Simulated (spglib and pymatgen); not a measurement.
Space group Pnma (No. 62); a = 10.6761 Å, b = 3.4317 Å, c = 4.9517 Å, α = β = γ = 90.00°

```json
[
 {"atom": "Tm", "site": "4c", "symmetry": ".m.", "x": "0.3559", "y": "0.2500", "z": "0.4029"},
 {"atom": "H", "site": "4c", "symmetry": ".m.", "x": "0.0990", "y": "0.2500", "z": "0.3653"},
 {"atom": "O", "site": "4c", "symmetry": ".m.", "x": "0.0665", "y": "0.2500", "z": "0.1776"},
 {"atom": "O", "site": "4c", "symmetry": ".m.", "x": "0.1903", "y": "0.2500", "z": "0.6556"}
]
```

Task: Decompose the zone-centre vibrations into irreducible representations and say which are IR or Raman active.

Result: Point group mmm, 16 atoms in the primitive cell, 48 modes. Γ = 8Ag + 4B1g + 8B2g + 4B3g + 4Au + 8B1u + 4B2u + 8B3u. Acoustic: B1u + B2u + B3u. IR active: 7B1u + 3B2u + 7B3u. Raman active: 8Ag + 4B1g + 8B2g + 4B3g. Silent: 4Au. (Labels as in phonopy's character tables, standard setting.)

Task: Which tensor components does the point group allow?

Result: 
- Point group: mmm
- Centre of inversion: yes
- Chiral (Sohncke) group: no
- Spontaneous polarisation: forbidden
- Dielectric tensor: 3 independent; non-zero ε11, ε22, ε33
- Piezoelectric tensor: all zero
- Elastic tensor: 9 independent; non-zero C11, C12, C13, C22, C23, C33, C44, C55, C66

(Cartesian frame: a along x, b in the xy plane; Voigt indices.)

Structure: Materials Project mp-754004, relaxed with DFT. By spglib and pymatgen, symprec 0.01 Å.
